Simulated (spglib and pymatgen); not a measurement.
Li4H6Os: one structure

```
CELL_PARAMETERS angstrom
      4.09587     2.36475     3.36312
     -4.09587     2.36475     3.36312
      0.00000    -4.72950     3.36312
ATOMIC_POSITIONS crystal
  Li 0.25000 0.25000 0.25000
  Li 0.75000 0.75000 0.75000
  Li 0.65818 0.25000 0.84182
  Li 0.34182 0.75000 0.15818
  Li 0.84182 0.65818 0.25000
  Li 0.15818 0.34182 0.75000
  Li 0.25000 0.84182 0.65818
  Li 0.75000 0.15818 0.34182
  H  0.54298 0.45048 0.21117
  H  0.45702 0.54952 0.78883
  H  0.21117 0.54298 0.45048
  H  0.78883 0.45702 0.54952
  H  0.45048 0.21117 0.54298
  H  0.54952 0.78883 0.45702
  H  0.28883 0.04952 0.95702
  H  0.71117 0.95048 0.04298
  H  0.04952 0.95702 0.28883
  H  0.95048 0.04298 0.71117
  H  0.95702 0.28883 0.04952
  H  0.04298 0.71117 0.95048
  Os 0.50000 0.50000 0.50000
  Os 0.00000 0.00000 0.00000
```

Convert this structure to an XYZ file.


```xyz
22
Lattice="4.0959 2.3647 3.3631 -4.0959 2.3647 3.3631 0.0000 -4.7295 3.3631" Properties=species:S:1:pos:R:3 pbc="T T T"
Li     0.0000     0.0000     2.5223
Li     0.0000     0.0000     7.5670
Li     1.6719    -1.8338     5.8855
Li    -1.6719     1.8338     4.2039
Li     0.7522     2.3647     5.8855
Li    -0.7522    -2.3647     4.2039
Li    -2.4240    -0.5310     5.8855
Li     2.4240     0.5310     4.2039
H      0.3789     1.3505     4.0513
H     -0.3789    -1.3505     6.0381
H     -1.3590    -0.3472     4.0513
H      1.3590     0.3472     6.0381
H      0.9802    -1.0034     4.0513
H     -0.9802     1.0034     6.0381
H      0.9802    -3.7261     4.3565
H     -0.9802     3.7261     5.7329
H     -3.7170     1.0142     4.3565
H      3.7170    -1.0142     5.7329
H      2.7368     2.7119     4.3565
H     -2.7368    -2.7119     5.7329
Os     0.0000     0.0000     5.0447
Os     4.0959    -2.3647     6.7262
```

The structure is the DFT-relaxed one (GGA, GGA+U or r2SCAN) of Materials Project entry mp-642996. Analysis: spglib and pymatgen, 0.01 Å.
